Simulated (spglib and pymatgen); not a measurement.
Film: Ca(FeSi)2, I4/mmm (No. 139), a = b = 3.9439 Å, c = 9.8873 Å, α = β = γ = 90.00°.

Substrate: TiO2, P4₂/mnm (No. 136), a = b = 4.5998 Å, c = 2.9592 Å, α = β = γ = 90.00°; face (001).

Question: How well do low-index faces of Ca(FeSi)2 match TiO2 (001)? Give a small common cell within about 3 % in length and 1 % in angle.

Answer: Several could match; the one computed here: lattice matching after Zur and McGill, cells up to 250 Å², about 3 % in length and 1 % in angle, strain as put on the film; geometry alone, chemistry at the interface ignored.

| film face | film meshes | substrate meshes | area (Å²) | side 1 (Å) | side 2 (Å) | angle (°) | strain 1 (%) | strain 2 (%) |
|---|---|---|---|---|---|---|---|---|
| (001) | 13 | 9 | 190.4 | 13.80 | 13.80 | 90.0 | -3.0 | -3.0 |
| (100) | none | – | – | – | – | – | – | – |
| (110) | none | – | – | – | – | – | – | – |
| (101) | none | – | – | – | – | – | – | – |

TiO2: Structure: Materials Project mp-2657, relaxed with DFT.

The structure is the DFT-relaxed one (GGA, GGA+U or r2SCAN) of Materials Project entry mp-1068250. (spglib and pymatgen; tolerance 0.01 Å.)
